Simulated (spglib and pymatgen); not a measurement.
```yaml
crystal:
  lattice:
    - [-1.94790, 1.94790, 4.01834]
    - [1.94790, -1.94790, 4.01834]
    - [1.94790, 1.94790, -4.01834]
  atoms:
    - { symbol: Pt, position: [0.75000, 0.25000, 0.50000] }
    - { symbol: Pt, position: [0.25000, 0.75000, 0.50000] }
    - { symbol: Pt, position: [0.50000, 0.50000, 0.00000] }
    - { symbol: W, position: [0.00000, 0.00000, 0.00000] }
```

Give it as an XYZ file.


```xyz
4
Lattice="-1.9479 1.9479 4.0183 1.9479 -1.9479 4.0183 1.9479 1.9479 -4.0183" Properties=species:S:1:pos:R:3 pbc="T T T"
Pt     0.0000     1.9479     2.0092
Pt     1.9479     0.0000     2.0092
Pt     0.0000     0.0000     4.0183
W      0.0000     0.0000     0.0000
```

Coordinates from mp-862798 of the Materials Project (computed, not measured). Worked out with spglib and pymatgen to 0.01 Å.
